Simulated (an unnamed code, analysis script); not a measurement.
# Integrating the holding field of MnAs

Runs at fixed total moment give both an energy and the field that holds the moment. Check by hand that one is the integral of the other for MnAs, and predict a withheld energy.

Program: the unnamed code. Level of theory: PBEsol, PAW set soft_1 (files made for PBE). Results are calculated unless marked as measured.

The database entry behind the starting cell differs from later determinations by our own check (0.1 to 0.3 % short, probably kX units), so it need not match the best structure at ambient conditions.

### Step 1. The structure

It takes space group P6_3/mmc (No. 194, hexagonal). The conventional cell has a = 3.710 Å, b = 3.710 Å, c = 5.691 Å, α = 90.00°, β = 90.00°, γ = 120.00°. Nearest to Mn lie 6 As at 2.57 Å and 2 Mn at 2.85 Å. Nearest to As lie 6 Mn at 2.57 Å. Farther neighbours are not listed.

Structure file:

```cif
data_structure
_symmetry_space_group_name_H-M 'P6_3/mmc'
_symmetry_Int_Tables_number 194
_cell_length_a 3.7100
_cell_length_b 3.7100
_cell_length_c 5.6910
_cell_angle_alpha 90.000
_cell_angle_beta 90.000
_cell_angle_gamma 120.000
_cell_volume 67.84
loop_
_atom_site_label
_atom_site_type_symbol
_atom_site_symmetry_multiplicity
_atom_site_Wyckoff_symbol
_atom_site_fract_x
_atom_site_fract_y
_atom_site_fract_z
_atom_site_occupancy
Mn1 Mn 2 a 0.00000 0.00000 0.00000 1
As1 As 2 c 0.33333 0.66667 0.25000 1
```

The cell of this run holds 4 atoms, 2 of them with a starting moment; values «a cell» refer to the cell of the run in question.

### Step 2. One of the runs

input.yaml reads:

```yaml
crystal:
  lattice:
    - [3.71, 0.0, 0.0]
    - [-1.855, 3.212954248, 0.0]
    - [0.0, 0.0, 5.691]
  atoms:
    - { symbol: Mn, position: [0.0, 0.0, 0.0], spin: 0.448 }
    - { symbol: Mn, position: [0.0, 0.0, 0.5], spin: 0.448 }
    - { symbol: As, position: [0.3333333333, 0.6666666667, 0.25] }
    - { symbol: As, position: [0.6666666667, 0.3333333333, 0.75] }
magnetization:
  spin_polarized: true
  initial_magnetization: 0.896
  spin_locking: { lock_magnetization: hard }
kpoints:
  mp_grid: { grid: [12, 12, 7] }
hamiltonian:
  xc: pbesol
  pseudopotentials: { kind: paw, paw: { folder: soft_1 }, xc_functional: pbe }
scf:
  occupations: { method: fermi_dirac, width: 0.05 }
  max_iter: 120
  convergence: { dr2_threshold: 1.0e-08 }
  lower_state_search: "off"
basis:
  ecutwfc: 420.0
```

Run with:

```bash
$ dft run input.yaml --threads 1 --pin off --max-ram 2560MiB --backend cpu --events-out ev --progress --plain --runs-dir out
```

Numbers of over 12 decimals in the logs are rounded to 6 here.

The program printed:

```text
Engine: dft, x86_64-unknown-linux-gnu
Pseudopotentials: kind: paw
Pseudopotential: Mn, paw, valence charge 15, recommended cutoff 420 eV (normal), soft_1/Mn.paw
Pseudopotential: As, paw, valence charge 15, recommended cutoff 420 eV (normal), soft_1/As.paw
Functional definition: PBEsol
  exchange = pbesol_x
  correlation = pbesol_c
Crystal: 4 atoms, lattice volume = 67.837 Å³
[...]
E_nonlocal   = 139.903257
  E_hartree    = 3769.314031
  E_xc         = -353.349103
  E_vxc        = -421.495261  (∫ρ·V_xc dr)
  E_paw        = -6541.123773  (= ΣΔE_a)
  E_vpaw       = -932.136027  (= ΣTr[D̂ρ^β])
  E_aug_tail   = 0.000178  (compensation charges beyond the density's cutoff)
  E_ewald      = -7104.756863
  E_core_change = 2.272162  (= ΣΔE_core)
  E_smearing   = -0.081955  (= −TS)
  E_closure    = -0.000000  (closes the sum)
  Σ components = -17362.759102   (vs F -17362.759102, Δ=0.00e0)
[key lines of the parts left out:]
SCF converged after 15 iterations
Magnetization: 0.8960 μB (30.4480 up, 29.5520 down)
Free energy (F): -17362.759102 eV
Fermi energy:    12.272286 (↑ 12.094829, ↓ 12.449743) eV
```

The job ended after 35 s (1 thread of Intel Xeon at 2.70GHz, shared host; peak memory 0.52 GiB).

### Step 3. The table

The runs differ in the fixed total moment M alone. Energies count from a run without spin. The field is B = (E_F↑ − E_F↓)/2μB.

| M (μB a cell) | E (meV a cell) | B (T) |
| --- | --- | --- |
| 0.896 | -82.36 | -3066 |
| 1.792 | -299.63 | -5088 |
| 2.687 | -591.08 | -5952 |
| 3.583 | -901.26 | -5846 |
| 4.479 | -1193.17 | -5253 |
| 5.375 | -1417.05 | -3217 |
| 6.27 | ? | 325 |
| 7.166 | -1360.01 | 5227 |
| 8.062 | -880.71 | 14065 |

Wanted: E at M = 6.27 μB.

### Step 4. The relation

Moving δN electrons from the down to the up channel costs (E_F↑ − E_F↓) δN and raises M by 2 μB δN, so dE/dM = (E_F↑ − E_F↓)/2μB = B, and one tesla is 0.05788 meV per μB. Between neighbours the trapezoid rule gives ΔE ≈ ½ (B₁ + B₂) ΔM × 0.05788:

| from M | to M | ΔE by the rule (meV) | ΔE of the runs (meV) |
| --- | --- | --- | --- |
| 0.896 | 1.792 | -211.45 | -217.27 |
| 1.792 | 2.687 | -285.98 | -291.44 |
| 2.687 | 3.583 | -305.96 | -310.19 |
| 3.583 | 4.479 | -287.84 | -291.91 |
| 4.479 | 5.375 | -219.65 | -223.88 |
| 5.375 | 6.27 | -74.91 | ? |
| 6.27 | 7.166 | 143.98 | ? |
| 7.166 | 8.062 | 500.28 | 479.30 |

So E(6.27) ≈ -1417.05 + ½ × (-3217 + 325) × 0.895 × 0.05788 = -1492 meV.

### Step 5. Where the field vanishes

B changes sign from negative to positive between 5.375 and 6.27 μB, a minimum of E. Linear interpolation puts B = 0 at M = 5.375 + 3217 × 0.895 / 3542 = 6.19 μB.

### Step 6. Summary of results

- predicted energy: -1492 meV
- computed energy: -1501 meV
- moment at B = 0, by hand and by a free run: 6.19 and 6.20 μB

In words: The rule predicts -1492 meV, and the run gave -1501 meV; the trapezoid rule takes B as linear between the points. A free run settled at 6.20 μB, against 6.19 μB by hand. Only parallel starts were used; spin–orbit coupling and spin fluctuations are left out. Energies are free energies at a smearing of 0.05 eV, and with partly filled levels differences shift, at times strongly, as the smearing goes to zero. In doubt: the program's search for lower states was switched off, so a lower magnetic state than those reached may exist.

[Logs and program files are shortened in this print: banners, set-up blocks, solver, clock and traceback lines can be left out without a mark of their own.]

[Logs are printed without paths, hosts, clocks, repeated set-up lines and the standing remarks that a program may print on its own settings, such as how far it seeks lower states.]

[Hosts, paths, dates, database ids (printed as entryN), source tags and the programs' standing remarks are cut or masked in the printed files.]
